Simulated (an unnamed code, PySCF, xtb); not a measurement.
Reaction (SMILES): CC(C)(C)[SiH3] [tert-butylsilane] + 4 [H][H] (H2) -> 4 C (CH4) + [SiH4] (SiH4)
Geometries: B3LYP-D3(BJ)/def2-TZVP minima from the unnamed code. Frequencies are from the unnamed code or PySCF.

Quantity: energy of full hydrogenation (enthalpy at 298 K, with B3LYP-D3(BJ) rigid-rotor harmonic-oscillator terms), in eV. Cores are frozen in the correlated levels unless marked. Spin-orbit coupling is left out. Non-relativistic. CBS marks a two-point X^-3 extrapolation of the correlation energy; Hartree-Fock from the larger set.

| level | program | energy of full hydrogenation (eV) | minus last row |
|---|---|---|---|
| GFN2-xTB | xtb | -2.83 | -0.90 |
| RI-HF/aug-cc-pV(Q+d)Z | unnamed code | -2.88 | -0.95 |
| PBE0/def2-TZVPD | unnamed code | -2.19 | -0.26 |
| CAM-B3LYP-D3(BJ)/def2-TZVPD | unnamed code + dftd3 | -2.16 | -0.23 |
| RPA@PBE/cc-pV(T+d)Z | unnamed code | -1.92 | 0.01 |
| SCS-MP2/6-31G | unnamed code | -2.03 | -0.10 |
| SCS-MP2/aug-cc-pV(T+d)Z | unnamed code | -1.91 | 0.02 |
| SCS-MP2/cc-pV(T+d)Z | unnamed code | -1.99 | -0.06 |
| CCSD/aug-cc-pV(T+d)Z | unnamed code | -2.09 | -0.16 |
| CCSD(T)/CBS(cc-pV(T+d)Z,cc-pV(Q+d)Z) | unnamed code | -1.93 | 0.00 |
